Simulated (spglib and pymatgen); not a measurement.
Space group Immm (No. 71); a = 3.460 Å, b = 3.952 Å, c = 18.699 Å, α = β = γ = 90.00°

```
atom  site  symmetry       x       y       z
----  ----  --------  ------  ------  ------
Sr      4i       mm2  0.0000  0.0000  0.3942
Cu      2a       mmm  0.0000  0.0000  0.0000
Cu      4i       mm2  0.0000  0.0000  0.2121
O       4i       mm2  0.0000  0.0000  0.1038
O       2d       mmm  0.0000  0.5000  0.0000
O       4j       mm2  0.0000  0.5000  0.2192
```

In the conventional cell, repeated periodically, the Cu atom at (0.0000, 0.0000, 0.0000) of the first cell is replaced by Sc; no atom relaxes.

Problem. What space group results, and how do the sites split?

Solution. Orthorhombic, point group mmm (order 8, from 8), Pearson symbol oP20. Geometry alone; nothing is said of energy. Sites in one of the equivalent settings:

Space group Pmmm (No. 47); a = 3.460 Å, b = 3.952 Å, c = 18.699 Å, α = β = γ = 90.00°

```tsv
atom	site	symmetry	x	y	z
Sr	2t	mm2	0.5000	0.5000	0.1058
Sr	2q	mm2	0.0000	0.0000	0.3942
Sc	1a	mmm	0.0000	0.0000	0.0000
Cu	2q	mm2	0.0000	0.0000	0.2121
Cu	2t	mm2	0.5000	0.5000	0.2879
O	2t	mm2	0.5000	0.5000	0.3962
O	2q	mm2	0.0000	0.0000	0.1038
O	1e	mmm	0.0000	0.5000	0.0000
O	2r	mm2	0.0000	0.5000	0.2192
O	2s	mm2	0.5000	0.0000	0.2808
Cu	1h	mmm	0.5000	0.5000	0.5000
O	1d	mmm	0.5000	0.0000	0.5000
```

The structure is the DFT-relaxed one (GGA, GGA+U or r2SCAN) of Materials Project entry mp-5700. By spglib and pymatgen, symprec 0.01 Å.
